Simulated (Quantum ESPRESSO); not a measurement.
**An isovalent swap in CsCaBr$_{3}$: field gradients**

Host, cell and atoms relaxed with PBE and no dispersion term (field gradients by PBE PAW (JTH datasets; density from pw.x of a modified build of Quantum ESPRESSO, gradients reconstructed from it by a script), 20 Ha, k-mesh 4×4×4 through Γ):

```json
[
 {"site": "Cs (atom 1)", "site symmetry": "m-3m", "Vzz (10²¹ V/m²)": "0", "η_Q": "–", "∣C_Q∣ (MHz)": "0 (¹³³Cs)"},
 {"site": "Ca (atom 2)", "site symmetry": "m-3m", "Vzz (10²¹ V/m²)": "0", "η_Q": "–", "∣C_Q∣ (MHz)": "0 (⁴³Ca)"},
 {"site": "Br (atoms 3, 4, 5)", "site symmetry": "4/mmm", "Vzz (10²¹ V/m²)": "9.65", "η_Q": "0.00", "∣C_Q∣ (MHz)": "73.0 (⁷⁹Br)"}
]
```

Its cell: a = 5.7457 Å, b = 5.7457 Å, c = 5.7457 Å, α = 90.00°, β = 90.00°, γ = 90.00°.

Changed cell (atom 3 is the new one; 20 Ha, k-mesh 4×4×4 through Γ):

```xyz
5
Lattice="5.7435 0.0000 0.0000 0.0000 6.3385 0.0000 0.0000 0.0000 5.7435" Properties=species:S:1:pos:R:3 pbc="T T T"
Cs     0.0000     0.0000     0.0000
Ca     2.8718     3.1692     2.8718
I      2.8718     0.0000     2.8718
Br     0.0000     3.1692     2.8718
Br     2.8718     3.1692     0.0000
```
The cell was made here from a computed Materials Project entry: one of 3 Br replaced by I, cell and atoms relaxed (PBE without dispersion, pw.x of Quantum ESPRESSO, symmetry kept). The parent is CsCaBr3 in Pm-3m; whether this form has been observed was not checked. The swapped cell is a model, not a known phase. Stability against distortions was not tested.

Quadrupole moments taken as inputs (sizes, barn, from the tables of PySCF and pymatgen): ¹³³Cs 0.00343, ⁴³Ca 0.0408, ⁷⁹Br 0.313, ¹²⁷I 0.696.

Principal values are ordered |Vxx| ≤ |Vyy| ≤ |Vzz|, η = (Vxx − Vyy)/Vzz, and C_Q = eQVzz/h is given by its size. Cores are frozen. Against all-electron runs on small test molecules, this scheme's |Vzz| missed by −5 % on Br. Cs, Ca, I had no test against all-electron runs. Spin–orbit coupling is left out, a limit on Cs, I. Static lattice: thermal averaging is not included.

### Question
What do the sites of the changed cell show?

### Answer
```json
[
 {"site": "Cs (atom 1)", "distance to atom 3 (Å)": "4.06", "Vzz (10²¹ V/m²)": "1.13", "η_Q": "0.00", "∣C_Q∣ (MHz)": "0.094"},
 {"site": "Ca (atom 2)", "distance to atom 3 (Å)": "3.17", "Vzz (10²¹ V/m²)": "1.64", "η_Q": "0.00", "∣C_Q∣ (MHz)": "1.62"},
 {"site": "I (atom 3)", "distance to atom 3 (Å)": "–", "Vzz (10²¹ V/m²)": "15.27", "η_Q": "0.00", "∣C_Q∣ (MHz)": "257"},
 {"site": "Br (atoms 4, 5)", "distance to atom 3 (Å)": "4.28", "Vzz (10²¹ V/m²)": "10.77", "η_Q": "0.28", "∣C_Q∣ (MHz)": "81.5"}
]
```
The swap repeats in every cell, so this is an ordered compound and not a dilute impurity.
